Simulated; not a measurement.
A self-consistent single point of BAs (F-43m, 2 atoms in the cell) with the unnamed code.

Method of the run: PBE0, PAW files made with PBE (plane waves; the unnamed code).

```yaml
crystal:
  lattice:
    - [0.00000, 2.43252, 2.43252]
    - [2.43252, 0.00000, 2.43252]
    - [2.43252, 2.43252, 0.00000]
  atoms:
    - { symbol: B, position: [0.25000, 0.25000, 0.25000] }
    - { symbol: As, position: [0.00000, 0.00000, 0.00000] }
```

Reference input (self-consistent single point, DFT, HSE06, plane waves, PAW files made with PBE): basis.ecutwfc = 30.9 Ry; kpoints.mp_grid.grid = 9 9 9; hamiltonian.xc = hse06; hamiltonian.pseudopotentials = {kind: paw} (the program's default PAW files); scf.occupations.method = gaussian; scf.occupations.width = 0.0015 Ry. This run's input differs from it in these lines:

Input for the unnamed code:
```diff
@@ -15,3 +15,3 @@
 hamiltonian:
-  xc: hse06
+  xc: pbe0
   pseudopotentials:
```

Output, abridged:

```
   [... inner SCF lines left out ...]
SCF 1 stopped early in 5 iterations: F = -5012.097344 eV  dr2 = 6.80e-5
Functional: x = 0.75 pbe(κ = 0.804, μ = 0.2195149727645171) + 0.25 exact, c = pbe(β = 0.06672455060314922)
Exchange kernel: α = 0.2500, full range, Wigner–Seitz truncation, v(0) = 26375.1677 eV·Å³, q-mesh 9×9×9, nearest image of the exchange supercell L = 30.96 Å, …
SCF 2 stopped early in 6 iterations: F = -5013.476908 eV  dr2 = 1.38e-6
hybrid outer 1: dexx = +6.646e-3 eV, tail = 5.40e-5 eV
Exchange kernel: α = 0.2500, full range, Wigner–Seitz truncation, v(0) = 26375.1677 eV·Å³, q-mesh 9×9×9, nearest image of the exchange supercell L = 30.96 Å, …
SCF 3 converged in 4 iterations: F = -5013.477205 eV  dr2 = 1.27e-9
hybrid outer 2: dexx = +4.841e-7 eV, tail = 2.53e-8 eV, Δε = 3.55e-3 eV (about 1.51e-4 eV left of the loop's levels)
hybrid SCF converged: 2 outer / 10 inner (+5 warm-up), last move |dexx| = 4.84e-7 eV, tail = 2.53e-8 eV
Stability not checked (fock_operator)
Free energy (F): -5013.477205 eV
Frozen-core exchange: fock
Internal energy: -5013.477205 eV  (E = F + TS)
E sigma→0 (E₀):  -5013.477205 eV
Fermi energy:    10.466098 eV
--- Forces (eV/Å), atoms counted from 1 ---
  atom   1  B     -0.00000000     0.00000000    -0.00000000
  atom   2  As    -0.00000000     0.00000000     0.00000000
--- Stress (GPa, compression-positive) ---
       -7.715651      -0.000000      -0.000000
        0.000000      -7.715651       0.000000
       -0.000000       0.000000      -7.715651
  P = ⅓ Tr σ = -7.7157 GPa (-77.157 kbar)
  The stress holds the Pulay correction. Without it, at fixed plane waves, as pw.x and ABINIT print it: P = -7.7876 GPa
```

The run converged, with 15 iterations in all over 3 SCF loops. Against the reference run the pressure goes from -7.58 to -7.72 GPa and the gap on the mesh goes from 1.931 to 2.597 eV.

The starting cell comes from a database of computed structures (which also holds hypothetical and non-ambient phases and stackings), without a prior relaxation at this level. Its lattice was rescaled by a random factor within 2.5 % of one. With a pressure of about -8 GPa the cell is away from its equilibrium volume at this level. The unnamed code's pressure includes its estimate of the finite-basis (Pulay) stress.

Cost on one core of a shared machine: roughly 60 s.
